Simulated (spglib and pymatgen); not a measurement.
## Sr$_{2}$MnClO$_{3}$ in P4/nmm

Space group P4/nmm, origin choice 1 (No. 129); a = b = 3.921 Å, c = 14.878 Å, α = β = γ = 90.00°

```
atom  site  symmetry       x       y       z
----  ----  --------  ------  ------  ------
Sr      2c       4mm  0.0000  0.5000  0.0906
Sr      2c       4mm  0.0000  0.5000  0.3418
Mn      2c       4mm  0.5000  0.0000  0.2104
Cl      2c       4mm  0.5000  0.0000  0.4226
O       4f      2mm.  0.0000  0.0000  0.2310
O       2c       4mm  0.5000  0.0000  0.0741
```

List all atoms of the conventional cell.

14 atoms, in fractional coordinates:

```
atom       x       y       z
----  ------  ------  ------
Sr    0.0000  0.5000  0.0906
Sr    0.5000  0.0000  0.9094
Sr    0.0000  0.5000  0.3418
Sr    0.5000  0.0000  0.6582
Mn    0.0000  0.5000  0.7896
Mn    0.5000  0.0000  0.2104
Cl    0.0000  0.5000  0.5774
Cl    0.5000  0.0000  0.4226
O     0.0000  0.0000  0.2310
O     0.0000  0.0000  0.7690
O     0.5000  0.5000  0.2310
O     0.5000  0.5000  0.7690
O     0.0000  0.5000  0.9259
O     0.5000  0.0000  0.0741
```

Structure: Materials Project mp-542187, relaxed with DFT. By spglib and pymatgen, symprec 0.01 Å.
